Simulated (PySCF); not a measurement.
Gas-phase reaction: 4 C4H6 (butadiene) → 4 C3H4 (cyclic) + C4H8 (cis-2-butene)

Computed with PySCF and rigid-rotor harmonic-oscillator thermochemistry at 1 bar. 'Table' is the NASA 1993 thermochemical table (part measured, part estimated). S°(298 K) at PBE0/def2-TZVP differs from the NASA 1993 table for C4H8 (cis-2-butene) (-6 J/mol/K); whether the harmonic model or the table's entry is off was not settled. † marks an energy on the PBE0/def2-TZVP geometry and frequencies; other levels use their own. MP2 and CCSD(T) freeze the core. All species are closed-shell singlets. MP2 isn't extrapolated to the basis-set limit; its ΔH°(298 K) is 618.2 kJ in def2-SVP and 648.1 kJ in def2-TZVPP. CCSD(T) isn't extrapolated to the basis-set limit. The harmonic model lacks anharmonicity and excited electronic states, which grow with temperature; levels with a mode under 35 cm⁻¹ are left out. Internal rotation in C4H6 (butadiene), C4H8 (cis-2-butene) is treated as a harmonic vibration of one conformer, which makes the entropy rough. The table's entry may be an old estimate for C3H4 (cyclic), C4H8 (cis-2-butene) (not checked at source).

| level | ΔH°(298 K), kJ | minus table | ΔG°(600 K), kJ |
|---|---|---|---|
| table | 661.0 | - | 568.9 |
| CCSD(T)/def2-SVP† | 664.7 | 3.7 | 570.2 |
| HF/def2-TZVP† | 727.3 | 66.3 | 632.8 |
| MP2/def2-SVP† | 618.2 | -42.8 | 523.7 |
| PBE/def2-SVP | 623.5 | -37.5 | 528.9 |
| PBE0/def2-TZVP | 635.8 | -25.2 | 541.3 |
| LDA/def2-TZVP† | 639.3 | -21.7 | 544.8 |
